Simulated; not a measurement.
Unnamed-code run on ZnF2 (Cmm2, 6 atoms in the cell): self-consistent single point.

Level of theory: PBE, harder PAW files (source: dft) (plane waves; the unnamed code).

```xyz
6
Lattice="4.6765 0.0000 0.0000 0.0000 4.6765 0.0000 0.0000 0.0000 3.1143" Properties=species:S:1:pos:R:3 pbc="T T T"
Zn     0.0000     0.0000     0.0500
Zn     2.3382     2.3382     1.5572
F      1.4170     1.4170     0.0000
F      3.7552     0.9213     1.5572
F      0.9213     3.7552     1.5572
F      3.2595     3.2595     0.0000
```

Reference input (self-consistent single point, DFT, PBE, plane waves, PAW files): basis.ecutwfc = 420 eV; kpoints.mp_grid.grid = 5 5 8; hamiltonian.xc = pbe; hamiltonian.pseudopotentials = {kind: paw} (the program's default PAW files); scf.occupations.method = fermi_dirac; scf.occupations.width = 0.01 eV. This run's input differs from it in these lines:

Input for the unnamed code:
```diff
@@ -13,3 +13,3 @@
 basis:
-  ecutwfc: 420.0 eV
+  ecutwfc: 1050.0 eV
 kpoints:
@@ -18,3 +18,3 @@
   xc: pbe
-  pseudopotentials: { paw: { folder: ./paw }, kind: paw }
+  pseudopotentials: { kind: paw, source: dft }
 scf:
```

Output, abridged:

```
SCF iter   1: F=—  HF=-18216.885118 eV  |F-HF|=—  |Δ(HF+E_count)|=         —  Δρ=2.97e-1  dr2=3.86e1  ethr=3.10e-3  ⟨swp⟩=6.0  Hψ=7144  notcnv=0
all-band conjugate gradients solve this SCF's bands
preconditioner: auto → Resta (q_TF=auto, 2.728 Å⁻¹)
SCF iter   2: F=—  HF=-18204.010759 eV  |F-HF|=—  |Δ(HF+E_count)|=    1.29e1  Δρ=7.40e-2  dr2=1.58e0  ethr=3.10e-3  ⟨swp⟩=4.0  Hψ=5201  notcnv=0  defer=118
   [... lines left out ...]
SCF iter   7: F=—  HF=-18202.322283 eV  |F-HF|=—  |Δ(HF+E_count)|=   7.66e-4  Δρ=3.99e-4  dr2=1.29e-4  ethr=4.79e-6  ⟨swp⟩=2.1  Hψ=2869  notcnv=0  defer=114
SCF iter   8: F=—  HF=-18202.322364 eV  |F-HF|=—  |Δ(HF+E_count)|=   8.08e-5  Δρ=6.58e-5  dr2=2.41e-6  ethr=1.90e-7  ⟨swp⟩=2.0  Hψ=2978  notcnv=0  defer=114
SCF iter   9: F=—  HF=-18202.322041 eV  |F-HF|=—  |Δ(HF+E_count)|=   3.23e-4  Δρ=8.46e-5  dr2=1.98e-6  ethr=3.54e-9  ⟨swp⟩=2.0  Hψ=3263  notcnv=0  defer=114
SCF iter  10: F=-18202.322040 eV  HF=-18202.322040 eV  |F-HF|=2.01e-8  |Δ(HF+E_count)|=   7.83e-7  Δρ=8.49e-6  dr2=3.03e-8  ethr=1.47e-10  ⟨swp⟩=9.3  Hψ=10613  notcnv=0
SCF 1 converged in 10 iterations: F = -18202.322040 eV  dr2 = 3.03e-8
Free energy (F): -18202.322040 eV
Internal energy: -18202.322040 eV  (E = F + TS)
E sigma→0 (E₀):  -18202.322040 eV
Fermi energy:    7.068999 eV
--- Forces (eV/Å), atoms counted from 1 ---
  atom   1  Zn     0.00000000     0.00000000    -0.44277521
  atom   2  Zn    -0.00000000    -0.00000000     0.00381528
  atom   3  F     -0.03122229    -0.03122229    -0.00786701
  atom   4  F     -0.05112677     0.05112677     0.22735809
  atom   5  F      0.05112677    -0.05112677     0.22735809
  atom   6  F      0.03122229     0.03122229    -0.00786701
--- Stress (GPa, compression-positive) ---
        8.048187      -0.113397      -0.000000
       -0.113397       8.048187      -0.000000
       -0.000000      -0.000000       9.160848
  P = ⅓ Tr σ = 8.4191 GPa (84.191 kbar)
  The stress holds the Pulay correction. Without it, at fixed plane waves, as pw.x and ABINIT print it: P = 8.4053 GPa
```

The run converged in 10 iterations. Against the reference run the pressure goes from 8.58 to 8.42 GPa, the largest force moves little (0.449 to 0.443 eV/Å) and the gap on the mesh goes from 3.603 to 3.633 eV.

The starting cell has typed, rounded lattice constants, without a prior relaxation at this level. Its lattice was rescaled by up to half a per cent. One atom was moved a little off its site on purpose. The unnamed code's pressure includes its estimate of the finite-basis (Pulay) stress.
